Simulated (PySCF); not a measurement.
Gas-phase reaction: 3 SnCl3 + H ⇌ SnHCl + 2 SnCl4

Computed with PySCF (xtb for GFN2) and rigid-rotor harmonic-oscillator thermochemistry at 1 bar. † marks an energy on the PBE0/def2-TZVP geometry and frequencies; other levels use their own. CCSD(T) freezes the core. Open shells (unrestricted): SnCl3 (multiplicity 2), H (multiplicity 2); the rest are closed-shell singlets. GFN2 has no spin-polarisation term. B3LYP is the form with VWN-RPA correlation. Sn: scalar-relativistic def2 core potential, no spin-orbit coupling. SnCl3, SnHCl: computed as isolated molecules; such fragments, hydroxides, amides, oligomers or adducts are transient or little studied in the gas. CCSD(T) isn't extrapolated to the basis-set limit. The harmonic model lacks anharmonicity and excited electronic states, which grow with temperature; levels with a mode under 35 cm⁻¹ are left out. Soft modes under 120 cm⁻¹ make the harmonic entropy rough for SnCl3, SnCl4.

```csv
level,"ΔE electronic, kJ","ΔH°(298 K), kJ","ΔS°(298 K), J/K","ΔG°(1400 K), kJ"
B3LYP/def2-TZVP†,-349,-337,-159,-109
BLYP/def2-TZVP†,-319,-307,-159,-79
CCSD(T)/def2-SVP†,-398,-386,-159,-158
GFN2-xTB,-234,-226,-165,8
PBE/def2-SVP,-319,-308,-163,-74
PBE/def2-TZVP†,-328,-317,-159,-88
PBE0/def2-SVP†,-347,-335,-159,-107
PBE0/def2-TZVP,-354,-342,-159,-114
r2SCAN/def2-TZVP†,-341,-329,-159,-101
ωB97X-V/def2-TZVP†,-403,-391,-159,-163
```
ΔH° is lowest at ωB97X-V/def2-TZVP† and highest at GFN2-xTB. No reference value is set beside these.
